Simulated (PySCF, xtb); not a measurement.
C3H10N2Si, SMILES NC/C=N/C[SiH3].

GFN2-xTB (xtb) at its own geometry gives an orbital gap of 3.74 eV and a dipole moment of 0.37 D.

Coordinates come from a B3LYP-D3(BJ)/def2-SVP optimisation. The structure was generated by enumeration; whether it is a known compound was not checked. Other conformers were not sampled.

**Question.** What does PBE/def2-TZVP run with PySCF give? (The exact figures need the calculation; the answer reports its results.)

**Answer.** gap 4.29 eV (levels -5.68 and -1.39 eV), dipole 1.21 D.
